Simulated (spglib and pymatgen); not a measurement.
Simulated powder pattern, Cu Kα, λ = 1.54184 Å (kinematic, ideal powder, no thermal factors, no anomalous dispersion; the 14 strongest lines at most, above 1 %, up to 2θ = 90°):

```
2θ (°)  I/Imax (%)
------  ----------
11.64          100
12.51          6.5
12.74           12
24.97          5.2
29.81          9.1
32.16          5.2
34.38          4.9
36.26          9.8
36.47           27
39.10          6.2
40.33          6.6
41.85          5.7
45.39          5.7
51.67          4.8
```

Task: Pick the candidate that matches the pattern.
A. TaZn3, Pm-3m (No. 221), a = b = c = 3.8908 Å, α = β = γ = 90.00°
B. TaCo3, P6₃/mmc (No. 194), a = b = 5.1186 Å, c = 4.1155 Å, α = β = 90.00°, γ = 120.00°
C. TaS2, Cmcm (No. 63), a = 3.3394 Å, b = 5.7842 Å, c = 23.4846 Å, α = β = γ = 90.00°
D. Ta3Br7, Cmce (No. 64), a = 14.1518 Å, b = 13.9002 Å, c = 11.8438 Å, α = β = γ = 90.00°

Result: D, Ta3Br7, Cmce (No. 64), a = 14.1518 Å, b = 13.9002 Å, c = 11.8438 Å, α = β = γ = 90.00°

Other candidates: TaCo3, DFT-relaxed, Materials Project mp-1095124; TaS2, DFT-relaxed, Materials Project mp-1217915; TaZn3, DFT-relaxed, Materials Project mp-1187257.

Coordinates from mp-29412 of the Materials Project (computed, not measured). Worked out with spglib and pymatgen to 0.01 Å.
